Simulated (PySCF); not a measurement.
Computed IR spectrum (relative IR intensity) of a molecule C2H3ClO2Si. Geometry optimised at PBE0-D3(BJ)/def2-SVP. The values are those of a single conformer. Calculation: PBE0-D3(BJ)/def2-SVP (PySCF). Frequencies are harmonic and unscaled.

Lines under 2 % of the strongest are left out, and lines within 2 cm⁻¹ are merged.

```tsv
ν (cm⁻¹)	relative intensity
313	6.1
508	16
592	28
751	19
768	7.7
833	6.3
871	100
893	25
1098	23
1108	26
1232	64
1343	3.6
1705	22
2347	28
```

Question: Which structure fits?
A. O=C1OC[Si@H]1Cl
B. O[Si@]1(Cl)C=CO1
C. O=C1C[Si@@H](Cl)O1
D. Cl[SiH]1OC=CO1

Answer: D, Cl[SiH]1OC=CO1
